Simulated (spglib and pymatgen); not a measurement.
PmAs3 in I4/mmm

Space group I4/mmm (No. 139); a = b = 4.1346 Å, c = 10.1261 Å, α = β = γ = 90.00°

```tsv
atom	site	symmetry	x	y	z
Pm	2a	4/mmm	0.0000	0.0000	0.0000
As	4d	-4m2	0.0000	0.5000	0.2500
As	2b	4/mmm	0.0000	0.0000	0.5000
```

Q: Do the factor-group analysis of the Γ-point phonons.

A: Point group 4/mmm, 4 atoms in the primitive cell, 12 modes. Γ = B1g + Eg + 3A2u + 3Eu. Acoustic: A2u + Eu. IR active: 2A2u + 2Eu. Raman active: B1g + Eg. Silent: none. (Labels as in phonopy's character tables, standard setting.)

Structure: Materials Project mp-1186535, relaxed with DFT. Worked out with spglib and pymatgen to 0.01 Å.
